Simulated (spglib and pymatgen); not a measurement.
**LiFeF6: one structure**

```cif
data_F12Fe2Li2
_chemical_formula_sum 'Li2 Fe2 F12'
_space_group_name_H-M_alt 'P42nm'
_space_group_IT_number 102
_space_group_name_Hall 'P 4n -2n'
_cell_length_a 4.62468
_cell_length_b 4.62468
_cell_length_c 8.34729
_cell_angle_alpha 90.000
_cell_angle_beta 90.000
_cell_angle_gamma 90.000
loop_
_atom_site_label
_atom_site_type_symbol
_atom_site_symmetry_multiplicity
_atom_site_Wyckoff_symbol
_atom_site_fract_x
_atom_site_fract_y
_atom_site_fract_z
_atom_site_occupancy
Li1 Li 2 a 0.00000 0.00000 0.01592 1
Fe1 Fe 2 a 0.00000 0.00000 0.66248 1
F1 F 4 c 0.26836 0.26836 0.66238 1
F2 F 4 c 0.31650 0.31650 0.31608 1
F3 F 4 c 0.30802 0.30802 0.01570 1
```

Task: Compute the powder pattern for Cu Kα radiation (λ = 1.54184 Å).

Result: Simulated powder pattern, Cu Kα, λ = 1.54184 Å (kinematic, ideal powder, no thermal factors, no anomalous dispersion; the 30 strongest lines at most, above 1 %, up to 2θ = 90°):

```
2θ (°)  I/Imax (%)    hkl
------  ----------  -----
21.29           30  (002)
21.97          100  (101)
27.27           35  (110)
34.85           18  (112)
37.73          4.6  (103)
38.95          1.8  (200)
42.67           33  (113)
43.77           10  (210)
44.81          4.0  (202)
45.17           13  (211)
51.98          3.9  (114)
55.35           22  (213)
56.26           12  (220)
58.81          3.8  (105)
59.69          4.2  (204)
60.85          6.9  (222)
67.30          4.3  (006)
67.91          6.1  (312)
69.74           12  (303)
72.80          4.7  (215)
73.10          3.2  (313)
73.59          2.0  (224)
74.05          2.8  (116)
74.90          5.3  (321)
80.14          4.4  (314)
83.77          2.0  (107)
85.79          1.8  (305)
86.83          1.8  (410)
87.56          2.6  (402)
87.81          1.9  (411)
```

Coordinates from mp-1222351 of the Materials Project (computed, not measured). Worked out with spglib and pymatgen to 0.01 Å.
